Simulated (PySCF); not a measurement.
Gas-phase reaction: 2 In(CH3)3 = 2 InCH3 + C4H6 (butadiene) + 3 H2

Method: PySCF energies plus ideal-gas RRHO corrections (1 bar). † marks an energy on the PBE0/def2-TZVP geometry and frequencies; other levels use their own. All species are closed-shell singlets. In: scalar-relativistic def2 core potential, no spin-orbit coupling. Methyl groups turn as free rotors in In(CH3)3. InCH3: computed as isolated molecules; such fragments, hydroxides, amides, oligomers or adducts are transient or little studied in the gas. The harmonic model lacks anharmonicity and excited electronic states, which grow with temperature; levels with a mode under 35 cm⁻¹ are left out. Internal rotation in C4H6 (butadiene) is treated as a harmonic vibration of one conformer, which makes the entropy rough. Soft modes under 120 cm⁻¹ make the harmonic entropy rough for In(CH3)3.

```csv
level,"ΔE electronic, kJ","ΔH°(298 K), kJ","ΔS°(298 K), J/K","ΔG°(1000 K), kJ"
BLYP/def2-TZVP†,210,154,445,-302
M06-2X/def2-TZVP†,336,280,445,-176
PBE/def2-TZVP†,310,254,445,-202
PBE0/def2-TZVP,354,298,445,-158
r2SCAN/def2-TZVP†,345,289,445,-167
ωB97X-V/def2-TZVP†,381,326,445,-131
```
ΔH° is lowest at BLYP/def2-TZVP† and highest at ωB97X-V/def2-TZVP†. No reference value is set beside these.
